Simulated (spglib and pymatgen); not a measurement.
HoNi4Au in F-43m

Space group F-43m (No. 216); a = b = c = 6.886 Å, α = β = γ = 90.00°

```json
[
 {"atom": "Ho", "site": "4d", "symmetry": "-43m", "x": "0.7500", "y": "0.7500", "z": "0.7500"},
 {"atom": "Ni", "site": "16e", "symmetry": ".3m", "x": "0.3741", "y": "0.3741", "z": "0.3741"},
 {"atom": "Au", "site": "4a", "symmetry": "-43m", "x": "0.0000", "y": "0.0000", "z": "0.0000"}
]
```

All Ho atoms are moved by 0.15 Å along [111], the rest is kept.

**Question.** Which space group has the crystal after this change?

**Answer.** Trigonal, point group 3m (order 6, from 24), Pearson symbol hR6. Geometry alone; nothing is said of energy. Sites in one of the equivalent settings:

Space group R3m, hexagonal axes (No. 160); a = 4.869 Å, b = 4.869 Å, c = 11.926 Å, α = 90.00°, β = 90.00°, γ = 120.00°

```
atom  site  symmetry       x       y       z
----  ----  --------  ------  ------  ------
Ho      3a        3m  0.0000  0.0000  0.2374
Ni      9b        .m  0.5012  0.0024  0.1247
Ni      3a        3m  0.0000  0.0000  0.6259
Au      3a        3m  0.0000  0.0000  0.0000
```

Structure: Materials Project mp-1077340, relaxed with DFT. By spglib and pymatgen, symprec 0.01 Å.
